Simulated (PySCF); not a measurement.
Gas-phase reaction: 3 SnF2 + 3 H2 = SnF4 + 2 SnH3F

Method: PySCF energies plus ideal-gas RRHO corrections (1 bar). † marks an energy on the PBE0/def2-TZVP geometry and frequencies. CCSD(T) freezes the core. All species are closed-shell singlets. B3LYP is the form with VWN-RPA correlation. Sn: scalar-relativistic def2 core potential, no spin-orbit coupling. SnH3F: computed as isolated molecules; such fragments, hydroxides, amides, oligomers or adducts are transient or little studied in the gas. CCSD(T) isn't extrapolated to the basis-set limit; its ΔH°(298 K) is 124.4 kJ in def2-SVP and 148.9 kJ in def2-TZVPP. The harmonic model lacks anharmonicity and excited electronic states, which grow with temperature; levels with a mode under 35 cm⁻¹ are left out.

ΔH° and ΔS° at 298 K: B3LYP/def2-TZVP† 257 kJ, -384 J/K; BLYP/def2-TZVP† 321 kJ, -384 J/K; CCSD(T)/def2-TZVPP† 149 kJ, -384 J/K.

Problem. With the heat capacities included, give log10 K (1 bar) at 600, 1000, 1200, 1400, 1800 K from B3LYP/def2-TZVP†, BLYP/def2-TZVP†, CCSD(T)/def2-TZVPP†.

Solution. 
| T (K) | B3LYP/def2-TZVP† | BLYP/def2-TZVP† | CCSD(T)/def2-TZVPP† |
|---|---|---|---|
| 600 | -42.6 | -48.2 | -33.2 |
| 1000 | -33.7 | -37.0 | -28.0 |
| 1200 | -31.3 | -34.2 | -26.7 |
| 1400 | -29.7 | -32.1 | -25.6 |
| 1800 | -27.3 | -29.2 | -24.2 |
